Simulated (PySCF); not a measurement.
Gas-phase reaction: 4 H3SiGeH3 → 4 GeH3 + H2 + i-Si4H10

Computed with PySCF and rigid-rotor harmonic-oscillator thermochemistry at 1 bar. † marks an energy on the PBE0/def2-TZVP geometry and frequencies; other levels use their own. MP2 freezes the core. Open shells (unrestricted): GeH3 (multiplicity 2); the rest are closed-shell singlets. Ge: all electrons, no relativistic terms. GeH3: computed as isolated molecules; such fragments, hydroxides, amides, oligomers or adducts are transient or little studied in the gas. MP2 isn't extrapolated to the basis-set limit; its ΔH°(298 K) is 555.1 kJ in def2-SVP and 592.5 kJ in def2-TZVPP. The harmonic model lacks anharmonicity and excited electronic states, which grow with temperature; levels with a mode under 35 cm⁻¹ are left out. Internal rotation in H3SiGeH3, i-Si4H10 is treated as a harmonic vibration of one conformer, which makes the entropy rough.

| level | ΔE electronic, kJ | ΔH°(298 K), kJ | ΔS°(298 K), J/K | ΔG°(1600 K), kJ |
|---|---|---|---|---|
| HF/def2-TZVP† | 467 | 440 | 287 | -17 |
| M06-2X/def2-TZVP† | 544 | 517 | 287 | 61 |
| MP2/def2-SVP† | 582 | 555 | 287 | 99 |
| MP2/def2-TZVPP† | 619 | 593 | 287 | 136 |
| PBE/def2-SVP | 595 | 568 | 284 | 118 |
| PBE/def2-TZVP† | 588 | 561 | 287 | 104 |
| ωB97M-V/def2-TZVP† | 610 | 583 | 287 | 127 |
| ωB97X-V/def2-TZVP† | 635 | 608 | 287 | 151 |
ΔH° is lowest at HF/def2-TZVP† and highest at ωB97X-V/def2-TZVP†. No reference value is set beside these.
